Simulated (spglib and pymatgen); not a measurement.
Lu$_{2}$ReC$_{2}$ in Pnma

Space group Pnma (No. 62); a = 6.4827 Å, b = 4.9893 Å, c = 9.6771 Å, α = β = γ = 90.00°

```
atom  site  symmetry       x       y       z
----  ----  --------  ------  ------  ------
Lu      4c       .m.  0.3205  0.2500  0.4430
Lu      4c       .m.  0.0328  0.7500  0.2813
Re      4c       .m.  0.2798  0.2500  0.1306
C       4c       .m.  0.0465  0.2500  0.2595
C       4c       .m.  0.1725  0.2500  0.9437
```

Q: Expand the sites to the full conventional cell.

A: 20 atoms, in fractional coordinates:

```json
[
 {"atom": "Lu", "x": "0.1795", "y": "0.7500", "z": "0.9430"},
 {"atom": "Lu", "x": "0.3205", "y": "0.2500", "z": "0.4430"},
 {"atom": "Lu", "x": "0.6795", "y": "0.7500", "z": "0.5570"},
 {"atom": "Lu", "x": "0.8205", "y": "0.2500", "z": "0.0570"},
 {"atom": "Lu", "x": "0.0328", "y": "0.7500", "z": "0.2813"},
 {"atom": "Lu", "x": "0.4672", "y": "0.2500", "z": "0.7813"},
 {"atom": "Lu", "x": "0.5328", "y": "0.7500", "z": "0.2187"},
 {"atom": "Lu", "x": "0.9672", "y": "0.2500", "z": "0.7187"},
 {"atom": "Re", "x": "0.2202", "y": "0.7500", "z": "0.6306"},
 {"atom": "Re", "x": "0.2798", "y": "0.2500", "z": "0.1306"},
 {"atom": "Re", "x": "0.7202", "y": "0.7500", "z": "0.8694"},
 {"atom": "Re", "x": "0.7798", "y": "0.2500", "z": "0.3694"},
 {"atom": "C", "x": "0.0465", "y": "0.2500", "z": "0.2595"},
 {"atom": "C", "x": "0.4535", "y": "0.7500", "z": "0.7595"},
 {"atom": "C", "x": "0.5465", "y": "0.2500", "z": "0.2405"},
 {"atom": "C", "x": "0.9535", "y": "0.7500", "z": "0.7405"},
 {"atom": "C", "x": "0.1725", "y": "0.2500", "z": "0.9437"},
 {"atom": "C", "x": "0.3275", "y": "0.7500", "z": "0.4437"},
 {"atom": "C", "x": "0.6725", "y": "0.2500", "z": "0.5563"},
 {"atom": "C", "x": "0.8275", "y": "0.7500", "z": "0.0563"}
]
```

Coordinates from mp-1188244 of the Materials Project (computed, not measured). (spglib and pymatgen; tolerance 0.01 Å.)
